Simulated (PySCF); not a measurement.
Gas-phase reaction: Zn + F2 = ZnF2

Computed with PySCF and rigid-rotor harmonic-oscillator thermochemistry at 1 bar. † marks an energy on the PBE0/def2-TZVP geometry and frequencies; other levels use their own. MP2 and CCSD(T) freeze the core. 6-31G* has spherical d functions here. All species are closed-shell singlets. B3LYP is the form with VWN-RPA correlation. Zn: all electrons, no relativistic terms. MP2 isn't extrapolated to the basis-set limit. CCSD(T) isn't extrapolated to the basis-set limit.

| level | ΔH°(298 K), kJ |
|---|---|
| B3LYP/6-31G* | -682 |
| CCSD(T)/def2-SVP† | -607 |
| MP2/def2-SVP† | -663 |
| PBE/def2-SVP | -583 |
| PBE/def2-TZVP† | ___ |
| PBE0/def2-QZVP† | -641 |
| PBE0/def2-TZVP | -618 |
| r2SCAN/def2-TZVP† | ___ |
| ωB97M-V/def2-TZVP† | ___ |
| ωB97X-V/def2-TZVP† | ___ |

Task: Some entries are withheld; supply them.

Result: 
- PBE/def2-TZVP†, ΔH°(298 K), kJ: -589
- r2SCAN/def2-TZVP†, ΔH°(298 K), kJ: -639
- ωB97M-V/def2-TZVP†, ΔH°(298 K), kJ: -625
- ωB97X-V/def2-TZVP†, ΔH°(298 K), kJ: -642
